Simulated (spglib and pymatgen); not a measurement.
# Ba$_{3}$Fe$_{2}$WO$_{9}$: one structure

Space group P6₃mc (No. 186); a = b = 5.8601 Å, c = 14.3842 Å, α = β = 90.00°, γ = 120.00°

| atom | site | symmetry | x | y | z |
|---|---|---|---|---|---|
| Ba | 2a | 3m. | 0.0000 | 0.0000 | 0.2463 |
| Ba | 2b | 3m. | 0.6667 | 0.3333 | 0.4124 |
| Ba | 2b | 3m. | 0.6667 | 0.3333 | 0.1001 |
| Fe | 2a | 3m. | 0.0000 | 0.0000 | 0.0066 |
| Fe | 2b | 3m. | 0.3333 | 0.6667 | 0.1438 |
| W | 2b | 3m. | 0.3333 | 0.6667 | 0.3415 |
| O | 6c | .m. | 0.0308 | 0.5154 | 0.2548 |
| O | 6c | .m. | 0.1712 | 0.3425 | 0.4147 |
| O | 6c | .m. | 0.1643 | 0.3286 | 0.0803 |

Task: With the formal charges Ba +2, Fe +3, W +6, O -2, give the electrostatic site potentials and the Ewald energy per formula unit.

Result: Ewald energy -545.15 eV per Ba3Fe2WO9 (-52599 kJ/mol). Potentials: Ba (2a) -18.60 V, Ba (2b at 0.667, 0.333, 0.412) -18.07 V, Ba (2b at 0.667, 0.333, 0.100) -19.89 V, Fe (2a) -37.31 V, Fe (2b) -34.71 V, W (2b) -56.82 V, O (6c at 0.031, 0.515, 0.255) 24.72 V, O (6c at 0.171, 0.342, 0.415) 25.24 V, O (6c at 0.164, 0.329, 0.080) 20.08 V (zero of potential: the cell average). This is the point-charge term alone, without repulsion, polarisation or covalency.

The structure is the DFT-relaxed one (GGA, GGA+U or r2SCAN) of Materials Project entry mp-1228376. By spglib and pymatgen, symprec 0.01 Å.
